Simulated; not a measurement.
**MgH2 (P4_2/mnm): excitons against the k mesh**

Aim: see how the lowest exciton of MgH2 (P4_2/mnm) moves with the mesh, and the price.

Method: Bethe-Salpeter equation with static RPA screening on PBE, plane waves, PAW; PAW set soft_1.

**1. Starting point**

Symmetry: P4_2/mnm, No. 136, tetragonal system. The conventional cell has a = 4.517 Å, b = 4.517 Å, c = 3.021 Å, α = 90.00°, β = 90.00°, γ = 90.00°. Mg has 6 H at 1.95 Å nearest. Nearest to H lie 3 Mg at 1.95 Å. Farther neighbours are not listed.

As a file:

```cif
data_structure
_symmetry_space_group_name_H-M 'P4_2/mnm'
_symmetry_Int_Tables_number 136
_cell_length_a 4.5168
_cell_length_b 4.5168
_cell_length_c 3.0205
_cell_angle_alpha 90.000
_cell_angle_beta 90.000
_cell_angle_gamma 90.000
_cell_volume 61.62
loop_
_atom_site_label
_atom_site_type_symbol
_atom_site_symmetry_multiplicity
_atom_site_Wyckoff_symbol
_atom_site_fract_x
_atom_site_fract_y
_atom_site_fract_z
_atom_site_occupancy
Mg1 Mg 2 a 0.00000 0.00000 0.00000 1
H1 H 4 f 0.30600 0.30600 0.00000 1
```

The cell and positions come from the Crystallography Open Database and are kept as given unless a step says otherwise.

The rigid shift of the empty bands comes from a G0W0 run on this crystal that is not shown here.

**2. 4×4×4 mesh, bands v4 to c6, scissors 2.057 eV, screening to 150 eV, broadening 0.15 eV**

Light makes an electron and a hole together. The Bethe-Salpeter equation adds their screened attraction and their exchange, in a window of bands around the gap. The screening is rebuilt for this mesh, statically, with 100 empty bands and 150 eV, which need not match the G0W0 run that gave the shift.

The input, input.yaml:

```yaml
crystal:
  lattice:
    - [4.5168, 0.0, 0.0]
    - [0.0, 4.5168, 0.0]
    - [0.0, 0.0, 3.0205]
  atoms:
    - { symbol: Mg, position: [0.0, 0.0, 0.0] }
    - { symbol: Mg, position: [0.5, 0.5, 0.5] }
    - { symbol: H, position: [0.306, 0.306, 0.0] }
    - { symbol: H, position: [0.194, 0.806, 0.5] }
    - { symbol: H, position: [0.694, 0.694, 0.0] }
    - { symbol: H, position: [0.806, 0.194, 0.5] }
kpoints:
  mp_grid: { grid: [4, 4, 4] }
hamiltonian:
  xc: pbe
  pseudopotentials: { kind: paw, paw: { folder: soft_1 } }
scf:
  occupations: { method: fixed }
gw:
  n_empty_bands: 100
  ecut_chi: 150
  qp_bands: [v1, c1]
  qp_kpoints: []
  bse:
    transition_bands: [v4, c6]
    qp_source: scissors
    spin: singlet
    broadening: 0.15
    e_max: 13
    de: 0.1
    n_excitons: 12
    scissors: 2.057
```

Run with:

```sh
dft run input.yaml --threads 2 --pin off --max-ram 92160MiB --backend cuda --events-out ev --progress --plain --runs-dir out --devices 1 --max-vram 13GiB
```

Numbers of over 12 decimals in the logs are rounded to 6 here.

The program printed:

```text
GPUs: using 1 of 1 available (devices: 1).
Engine: dft, x86_64-unknown-linux-gnu
Pseudopotentials: kind: paw
Pseudopotential: Mg, paw, valence charge 10, recommended cutoff 420 eV (normal), soft_1/Mg.paw
Pseudopotential: H, paw, valence charge 1, recommended cutoff 420 eV (normal), soft_1/H.paw
Functional definition: PBE
  parameter kappa = 0.804
  parameter beta = 0.066725
  exchange = pbe_x(kappa = kappa, mu = beta*pi^2/3)
  correlation = pbe_c(beta = beta)
device memory: the entry about to start is reckoned to put 0.6 GiB on a device that reports 52.3 GiB free (of which the cap on the GPU budget leaves the run 13.0 GiB)
GPU FFT provider: cuFFT
GPU libraries: cuBLAS 13.8.2, cuFFT 12.4.0, cuSOLVER 12.3.4
Crystal: 6 atoms, lattice volume = 61.623 Å³
Basis set: ecut = 420 eV, 1195 PW (Γ)
Bands: 18, of which v1, the nominal top of the filled ones, is band 12 counted from 1 (11 counted from 0)
Symmetry: 16 space group operations
Space group: P42/mnm (ITA 136), of the structure as read, at distance tolerance 3.9e-5 Å
k-points: 18 of 64
Non-local potential: Mg, projectors of the file, l = 0: 3, l = 1: 2, l = 2: 1
Non-local potential: H, projectors of the file, l = 0: 2, l = 1: 1
PAW form: soft (Blöchl's): semilocal exchange-correlation on the pseudo side does not see the compensation charge
PAW one-centre angular grid: Mg, 110 points (default); XC on 64 Gauss nodes
PAW one-centre angular grid: H, 110 points (default); XC on 64 Gauss nodes
Initial density: superposition of atomic densities (chi_scale 0.1, normalization cell, long waves kept (reshape's long-wave potential 0.00 eV rms))
Initial wavefunctions: pseudopotential atomic-orbital guess
GPU buffer pool allocated for 24576 grid points (all kernels)
GPU transforms: local potential and band sums: pruned to the plane-wave sphere, on 32×32×24
Functional: x = pbe(κ = 0.804, μ = 0.219515), c = pbe(β = 0.066725)
SCF iter   1: F=—  HF=-3913.214379 eV  |F-HF|=—  |Δ(HF+E_count)|=         —  Δρ=7.79e-2  dr2=3.29e0  ethr=3.10e-3  ⟨swp⟩=4.7  Hψ=1430  notcnv=0  defer=46
preconditioner: auto → none  [insulator: Δε(μ)=4.772 eV  Ē_g=10.553 eV  n_scr=10 (ndim 8)  ℏωp=13.4 eV  f_vac=0.000  ε∞_Penn≈2.6]
SCF iter   2: F=—  HF=-3912.268670 eV  |F-HF|=—  |Δ(HF+E_count)|=   9.46e-1  Δρ=2.51e-2  dr2=3.70e-1  ethr=3.10e-3  ⟨swp⟩=2.0  Hψ=590  notcnv=0  defer=56
SCF iter   3: F=—  HF=-3912.181049 eV  |F-HF|=—  |Δ(HF+E_count)|=   8.76e-2  Δρ=2.46e-3  dr2=1.40e-3  ethr=1.54e-3  ⟨swp⟩=2.0  Hψ=398  notcnv=0  defer=70
SCF iter   4: F=—  HF=-3912.183444 eV  |F-HF|=—  |Δ(HF+E_count)|=   2.40e-3  Δρ=3.67e-4  dr2=3.64e-5  ethr=5.85e-6  ⟨swp⟩=2.1  Hψ=398  notcnv=0  defer=72
SCF iter   5: F=—  HF=-3912.183519 eV  |F-HF|=—  |Δ(HF+E_count)|=   7.50e-5  Δρ=1.78e-5  dr2=1.25e-7  ethr=1.52e-7  ⟨swp⟩=2.2  Hψ=417  notcnv=0  defer=72
SCF iter   6: F=-3912.183520 eV  HF=-3912.183520 eV  |F-HF|=2.00e-11  |Δ(HF+E_count)|=   2.84e-7  Δρ=1.63e-6  dr2=8.72e-10  ethr=4.17e-10  ⟨swp⟩=8.2  Hψ=1519  notcnv=0
SCF 1 converged in 6 iterations: F = -3912.183520 eV  dr2 = 8.72e-10
[...]
device memory: the entry about to start is reckoned to put 0.6 GiB on a device that reports 52.3 GiB free (of which the cap on the GPU budget leaves the run 13.0 GiB)
NSCF: frozen V_eff on 18 k-points, pencils in batches of 32, up to order 72
[...]
device memory: the entry about to start is reckoned to put 1.6 GiB on a device that reports 52.7 GiB free (of which the cap on the GPU budget leaves the run 13.0 GiB)
NSCF: frozen V_eff on 18 k-points
G₀W₀ screening: q 1/18
[... further progress lines ...]
BSE kernel: spin channel 1/1
BSE solve: spin channel 1/1
SCF converged after 6 iterations
Free energy (F): -3912.183520 eV
Harris-Foulkes:  -3912.183520 eV  (|F-HF|=2.00e-11)
Internal energy: -3912.183520 eV  (E = F + TS)
E sigma→0 (E₀):  -3912.183520 eV
Fermi energy:    1.709112 eV
--- Per-component energies (eV) ---
  E_band       = -753.725489
  E_kinetic    = 195.891271
  E_local      = -3637.332193  (includes V_loc(G=0)·N_el)
  E_nonlocal   = 391.594384
  E_hartree    = 1251.180052
  E_xc         = -89.823448
  E_vxc        = -115.918097  (∫ρ·V_xc dr)
  E_paw        = -604.553426  (= ΣΔE_a)
  E_vpaw       = -90.314241  (= ΣTr[D̂ρ^β])
  E_aug_tail   = -0.005116  (compensation charges beyond the density's cutoff)
  E_ewald      = -1419.135044
  E_smearing   = -0.000000  (= −TS)
  E_closure    = -0.000000  (closes the sum)
  Σ components = -3912.183520   (vs F -3912.183520, Δ=0.00e0)
--- Band table (eV; the first three rows and the last of 18) ---
  k-point 0: bands = [... 8 lower, -4.6509, 0.3370, 0.3370, 1.2698, 6.5045, 6.8515, 10.8805, 10.8805, ... 2 higher]
  k-point 1: bands = [... 8 lower, -3.7296, 0.9089, 0.9089, 1.0535, 6.8958, 7.5295, 9.3479, 10.7221, ... 2 higher]
  k-point 2: bands = [... 8 lower, -1.2478, -1.2478, 1.6895, 1.6895, 8.0068, 8.0068, 8.5618, 8.5618, ... 2 higher]
  k-point 17: bands = [... 8 lower, -0.1318, -0.1318, 0.8360, 0.8360, 5.6151, 5.6151, 5.9435, 5.9435, ... 2 higher]
--- G₀W₀: static screening alone, 64 q-points, 100 empty bands' worth ---
  eigenvalues of the whole cell's RPA ε∞ on this k-mesh (on a slab, of 1 + 4πα/V) = 3.6464, 3.6523, 3.6523; static W/v taken at q = 0 is 0.274014
  no quasiparticle row is asked (gw.qp_kpoints: []): no self-energy is formed
--- BSE, the full Hamiltonian: transition bands 9..18 (1-based), QP source scissors Δ = 2.0570 eV, η = 0.1500 eV ---
  direct gap over the transition bands E_g = 6.7275 eV
  independent-particle ε₂ (isotropic): the first peak in photon energy that reaches 0.5 of the largest value on the photon grid stands at 7.9000 eV
  singlet: D = 1536 transitions (at most N_k N_v N_c = 64·4·6), matrices of 2.46 MB by symmetry, their asymmetry as assembled 6.09e-18
    solver: dense (1536 poles)
    ε₂ (isotropic): the first peak in photon energy that reaches 0.5 of the largest value on the photon grid stands at 6.3000 eV
    lowest excitons Ω (binding E_g − Ω): Ω1 = 5.9965 eV (0.7310 eV) Ω2 = 5.9965 eV (0.7310 eV) Ω3 = 6.0338 eV (0.6936 eV)
```

Wall time 8.3 s (1 × NVIDIA H100 80GB HBM3 (shared by 6 runs) with 2 threads of AMD EPYC 7R13 (Zen 3), shared host); peak memory 1.1 GiB; 11 s of CPU time.

Numbers from this step:

```
RPA ε∞ on this mesh (eigenvalues)                              : 3.646, 3.652, 3.652
lowest singlet exciton                                         : 5.996 eV
binding of the lowest state below the direct gap               : 0.7310 eV
first strong exciton (over a fiftieth of the strongest listed) : 5.996 eV
direct gap of the transition levels                            : 6.727 eV
transitions in the window                                      : 1536
```

The binding is 1.0 times the screened Coulomb term of one mesh cell (0.71 eV), so it is not shown settled.

The lowest singlet stands at 5.996 eV, 0.731 eV under the least direct gap on its mesh.

The ε₂ has structure finer than the step of the table below, so its rows give means over 1 eV, whole bins alone (the curve runs from 0 to 13 eV). Peaks (eV: height): BSE xx=yy 6.0: 14.6, 6.8: 28.4; BSE zz 6.3: 27.1, 6.9: 19.3; no interaction, no local fields xx=yy 7.9: 14.8; no interaction, no local fields zz 7.9: 12.2, 8.4: 13.5, 9.5: 6.31.

Lorentzian half-width 0.15 eV; transition window only. Limits: finite bands, cutoff and mesh; coarse k mesh; exciton not shown settled in the k mesh. Table of ε₂ by photon energy; means over each step:

```csv
photon energy (eV),BSE xx=yy,BSE zz,"no interaction, no local fields xx=yy","no interaction, no local fields zz"
1,0.0188,0.0189,0.00929,0.00934
2,0.0436,0.0437,0.0204,0.0205
3,0.0867,0.0863,0.0363,0.0362
4,0.190,0.185,0.0637,0.0629
5,0.680,0.577,0.125,0.120
6,7.62,10.4,0.438,0.326
7,13.6,11.0,2.71,2.92
8,2.60,3.07,10.8,9.85
9,1.66,1.98,6.08,6.70
10,1.12,0.916,3.52,4.86
11,0.706,0.559,2.39,2.28
12,0.373,0.347,1.87,1.57
```

**3. 4×4×6 mesh, bands v4 to c6, scissors 2.057 eV, screening to 150 eV, broadening 0.15 eV**

Changes to input.yaml since step 2:

```diff
@@ -13,3 +13,3 @@
 kpoints:
-  mp_grid: { grid: [4, 4, 4] }
+  mp_grid: { grid: [4, 4, 6] }
 hamiltonian:
@@ -27,3 +27,3 @@
     qp_source: scissors
-    spin: singlet
+    spin: both
     broadening: 0.15
```

The program printed:

```text
GPUs: using 1 of 1 available (devices: 1).
[...]
GPU FFT provider: cuFFT
GPU libraries: cuBLAS 13.8.2, cuFFT 12.4.0, cuSOLVER 12.3.4
Crystal: 6 atoms, lattice volume = 61.623 Å³
Basis set: ecut = 420 eV, 1195 PW (Γ)
Bands: 18, of which v1, the nominal top of the filled ones, is band 12 counted from 1 (11 counted from 0)
[... 1 set-up line left out ...]
[...]
k-points: 24 of 96
[...]
GPU buffer pool allocated for 24576 grid points (all kernels)
[...]
SCF iter   1: F=—  HF=-3913.213755 eV  |F-HF|=—  |Δ(HF+E_count)|=         —  Δρ=7.79e-2  dr2=3.29e0  ethr=3.10e-3  ⟨swp⟩=4.8  Hψ=1907  notcnv=0  defer=72
[...]
SCF iter   6: F=-3912.182833 eV  HF=-3912.182833 eV  |F-HF|=2.66e-10  |Δ(HF+E_count)|=   2.76e-7  Δρ=1.51e-6  dr2=7.34e-10  ethr=4.17e-10  ⟨swp⟩=8.3  Hψ=2041  notcnv=0
SCF 1 converged in 6 iterations: F = -3912.182833 eV  dr2 = 7.34e-10
[...]
k-point 1: bands = [... 8 lower, -4.2371, 0.6052, 0.6052, 1.2494, 6.9593, 6.9601, 9.9429, 11.0616, ... 2 higher]
  k-point 2: bands = [... 8 lower, -3.0405, 0.5373, 1.2617, 1.2617, 6.8711, 8.3264, 9.6089, 9.7038, ... 2 higher]
  k-point 23: bands = [... 8 lower, -0.1320, -0.1320, 0.8359, 0.8359, 5.6150, 5.6150, 5.9435, 5.9435, ... 2 higher]
--- G₀W₀: static screening alone, 96 q-points, 100 empty bands' worth ---
[...]
bands read: the sum over 112 bands ends inside a degenerate multiplet in 1 slot, whose members it reads at an even weight; the widest, k=1: bands 112 to 113 (counted from 1) at 1/2 each
  no quasiparticle row is asked (gw.qp_kpoints: []): no self-energy is formed
[...]
direct gap over the transition bands E_g = 6.7275 eV
[...]
solver: dense (2304 poles)
[...]
triplet (exchange-off; dark — its exciton energies are the physical product): D = 2304 transitions (at most N_k N_v N_c = 96·4·6), matrices of 5.42 MB by symmetry, their asymmetry as assembled 4.54e-18
    solver: dense (2304 poles)
[...]
[key lines of the parts left out:]
SCF converged after 6 iterations
Free energy (F): -3912.182833 eV
Fermi energy:    1.708974 eV
```

Elapsed: 15 s, on 1 × NVIDIA H100 80GB HBM3 (shared by 6 runs) with 2 threads; peak memory 1.2 GiB; 21 s of CPU time.

Numbers from this step:

```yaml
rpa_eps_infinity_on_this_mesh_eigenvalues: 3.652, 3.652, 3.663
lowest_singlet_exciton: 6.077 eV
binding_of_the_lowest_state_below_the_direct_gap: 0.6503 eV
first_strong_exciton_over_a_fiftieth_of_the_strongest_listed: 6.077 eV
direct_gap_of_the_transition_levels: 6.728 eV
transitions_in_the_window: 2304
lowest_triplet_exciton: 5.870 eV
triplet_binding: 0.8578 eV
```

The binding is 1.1 times the screened Coulomb term of one mesh cell (0.62 eV), so it is not shown settled.

The lowest singlet stands at 6.077 eV, 0.650 eV under the least direct gap on its mesh; the first exciton run gave 5.996 eV and 0.731 eV.

**4. 6×6×8 mesh, bands v4 to c6, scissors 2.057 eV, screening to 150 eV, broadening 0.15 eV**

The wider an exciton spreads, the denser the mesh its binding needs; here is another one.

Changes to input.yaml since step 3:

```diff
@@ -13,3 +13,3 @@
 kpoints:
-  mp_grid: { grid: [4, 4, 6] }
+  mp_grid: { grid: [6, 6, 8] }
 hamiltonian:
@@ -27,3 +27,3 @@
     qp_source: scissors
-    spin: both
+    spin: singlet
     broadening: 0.15
```

The program printed:

```text
GPUs: using 1 of 1 available (devices: 1).
[...]
GPU FFT provider: cuFFT
GPU libraries: cuBLAS 13.8.2, cuFFT 12.4.0, cuSOLVER 12.3.4
Crystal: 6 atoms, lattice volume = 61.623 Å³
Basis set: ecut = 420 eV, 1195 PW (Γ)
Bands: 18, of which v1, the nominal top of the filled ones, is band 12 counted from 1 (11 counted from 0)
[... 1 set-up line left out ...]
[...]
k-points: 50 of 288
[...]
k-point 49: bands = [... 8 lower, -0.1322, -0.1322, 0.8356, 0.8356, 5.6149, 5.6149, 5.9433, 5.9433, ... 2 higher]
--- G₀W₀: static screening alone, 288 q-points, 100 empty bands' worth ---
[...]
no quasiparticle row is asked (gw.qp_kpoints: []): no self-energy is formed
[...]
direct gap over the transition bands E_g = 6.5790 eV
[...]
solver: dense (6912 poles)
[...]
[key lines of the parts left out:]
SCF converged after 6 iterations
Free energy (F): -3912.183531 eV
Fermi energy:    1.744247 eV
```

The job ended after 23 s (1 × NVIDIA H100 80GB HBM3 (shared by 6 runs) with 2 threads; peak memory 1.6 GiB; 37 s of CPU time).

This step gave:

```yaml
rpa_eps_infinity_on_this_mesh_eigenvalues: 3.636, 3.636, 3.658
lowest_singlet_exciton: 6.084 eV
binding_of_the_lowest_state_below_the_direct_gap: 0.4953 eV
first_strong_exciton_over_a_fiftieth_of_the_strongest_listed: 6.084 eV
direct_gap_of_the_transition_levels: 6.579 eV
transitions_in_the_window: 6912
```

The binding is 1.2 times the screened Coulomb term of one mesh cell (0.43 eV), so it is not shown settled.

The lowest singlet stands at 6.084 eV, 0.495 eV under the least direct gap on its mesh; the first exciton run gave 5.996 eV and 0.731 eV.

The ε₂ has structure finer than the step of the table below, so its rows give means over 1 eV, whole bins alone (the curve runs from 0 to 13 eV). Peaks (eV: height): BSE xx=yy 6.4: 18.4; BSE zz 6.4: 36.5; no interaction, no local fields xx=yy 8.0: 13.1, 9.1: 8.39; no interaction, no local fields zz 7.9: 13.2, 8.8: 9.53.

Lorentzian half-width 0.15 eV; transition window only. Limits: finite bands, cutoff and mesh; exciton not shown settled in the k mesh. The ε₂ by photon energy; means over each step:

```csv
photon energy (eV),BSE xx=yy,BSE zz,"no interaction, no local fields xx=yy","no interaction, no local fields zz"
1,0.0186,0.0191,0.00920,0.00941
2,0.0431,0.0441,0.0202,0.0206
3,0.0854,0.0870,0.0358,0.0365
4,0.185,0.186,0.0626,0.0633
5,0.616,0.568,0.121,0.120
6,9.46,10.9,0.381,0.312
7,11.4,10.6,3.27,3.31
8,3.01,3.30,9.66,9.46
9,1.79,1.64,6.43,7.30
10,0.950,1.03,4.11,4.21
11,0.736,0.671,2.10,2.41
12,0.363,0.371,1.59,1.50
```

**5. Side by side**

Times are wall times on 1 × NVIDIA H100 80GB HBM3 (shared by 6 runs) with 2 threads of AMD EPYC 7R13 (Zen 3), shared host, good to a factor of about two.

```csv
mesh,window,start,shift (eV),cutoff (eV),matrix size,direct gap (eV),lowest singlet (eV),binding (eV),mesh cell's term (eV),time
4×4×4,v4–c6,PBE,2.057,150,1536,6.727,5.996,0.731,0.708,8.3 s
4×4×6,v4–c6,PBE,2.057,150,2304,6.728,6.077,0.650,0.618,15 s
6×6×8,v4–c6,PBE,2.057,150,6912,6.579,6.084,0.495,0.430,23 s
```

**6. Summary of results**

| Property | Result |
| --- | --- |
| 4×4×4 | lowest singlet 5.996 eV, binding 0.731 eV |
| 4×4×6 | lowest singlet 6.077 eV, binding 0.650 eV |
| 6×6×8 | lowest singlet 6.084 eV, binding 0.495 eV |

In words: From 4×4×4 to 6×6×8 the binding goes from 0.731 eV to 0.495 eV, for 2.8 times the time. The last step moves it by −0.155 eV, so it is not yet converged. Binding against the mesh cell's term falls near a line of slope 0.84. While the binding follows that term, no limit can be read from the line. The direct gap itself changes between meshes, which hold other points or give another density: in the last step the exciton moved by +0.006 eV and the sampled gap by −0.149 eV. One cell of this mesh carries a screened Coulomb term of about 0.43 eV (Madelung constant of a cube times e² over ε∞ and the supercell's size, a rough estimate for this lattice), and the binding is 1.2 times that, so this mesh alone does not show it settled. The window of bands is narrow; wider windows bind more. These are zero-momentum states under the direct gap; where the gap is indirect they can lie above it.

[Paths, hosts, dates, memory and timing lines, banners, echoed tables and standing remarks are left out of the program output.]

[Logs are printed without paths, hosts, clocks, repeated set-up lines and the standing remarks that a program may print on its own settings, such as how far it seeks lower states.]

[Runs of the session that timed out or met a known fault of the program may be left out.]

[Cells called generated may have been cut or substituted from an entry of the Crystallography Open Database or the Materials Project.]

[Hosts, paths, dates, database ids (printed as entryN), source tags and the programs' standing remarks are cut or masked in the printed files.]
